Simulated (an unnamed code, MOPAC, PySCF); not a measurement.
Isomers of C2H6Ge: 1 is [CH3][Ge][CH3], 2 is C=[CH][GeH3]; one conformer of each (the lowest of an xTB search), B3LYP-D3(BJ)/def2-TZVP minima.
Isomer 1 (charge 0, multiplicity 1):
```json
[
 {"atom": "C", "x (Å)": "1.4788", "y (Å)": "0.1510", "z (Å)": "0.0232"},
 {"atom": "Ge", "x (Å)": "-0.0241", "y (Å)": "0.3090", "z (Å)": "1.3505"},
 {"atom": "C", "x (Å)": "-1.4799", "y (Å)": "-0.1374", "z (Å)": "0.0364"},
 {"atom": "H", "x (Å)": "1.4304", "y (Å)": "1.0379", "z (Å)": "-0.6208"},
 {"atom": "H", "x (Å)": "2.4603", "y (Å)": "0.1278", "z (Å)": "0.4955"},
 {"atom": "H", "x (Å)": "1.3595", "y (Å)": "-0.7210", "z (Å)": "-0.6248"},
 {"atom": "H", "x (Å)": "-1.4157", "y (Å)": "-1.2154", "z (Å)": "-0.1573"},
 {"atom": "H", "x (Å)": "-2.4768", "y (Å)": "0.0799", "z (Å)": "0.4185"},
 {"atom": "H", "x (Å)": "-1.3325", "y (Å)": "0.3683", "z (Å)": "-0.9212"}
]
```
Isomer 2 (charge 0, multiplicity 1):
```
atom    x (Å)    y (Å)    z (Å)
----  -------  -------  -------
C      1.4777   0.3492  -0.4522
C      0.5738   0.1169   0.4933
Ge    -1.2919  -0.2974   0.1140
H      1.2276   0.3218  -1.5076
H      2.5117   0.5779  -0.2146
H      0.8814   0.1578   1.5345
H     -1.6644  -1.6795   0.6832
H     -2.2193   0.7490   0.7605
H     -1.4965  -0.2957  -1.4111
```

No zero-point or thermal terms.

Correlated levels freeze the cores. Filled d and f shells under p-block atoms count as core. Rows in 3-21G, 6-31G* carry no dispersion term and start afresh at each structure (6-31G* with six Cartesian d functions); the Pople sets are all-electron and without relativity. The state that PM7 reach isn't checked; PM7 holds dispersion and hydrogen-bond terms.

Programs: unnamed code (Gaussian basis) for Hartree–Fock, density functionals and correlated methods; MOPAC for PM7 (differences of heats of formation); PySCF for 3-21G rows, 6-31G* rows, the dispersion terms. Values without a source in brackets are computed.

```
level                     electronic energy of isomer 2 less that of isomer 1 (kcal/mol)
------------------------  --------------------------------------------------------------
PM7                                                                                -3.61
HF/3-21G                                                                           17.29
HF/cc-pVDZ                                                                          1.21
BP86/6-31G*                                                                         8.62
PBE0-D4/def2-TZVPP                                                                  7.30
CAM-B3LYP/def2-TZVPP                                                                5.65
CAM-B3LYP-D4/def2-TZVPP                                                             5.76
wB97M-V/def2-TZVPP                                                                  7.51
B2PLYP-D3(BJ)/def2-TZVPP                                                             ___
```

Task: What belongs in the gaps?

Result: 
- B2PLYP-D3(BJ)/def2-TZVPP, electronic energy of isomer 2 less that of isomer 1 (kcal/mol): 6.59

The unnamed code is an electronic-structure program.
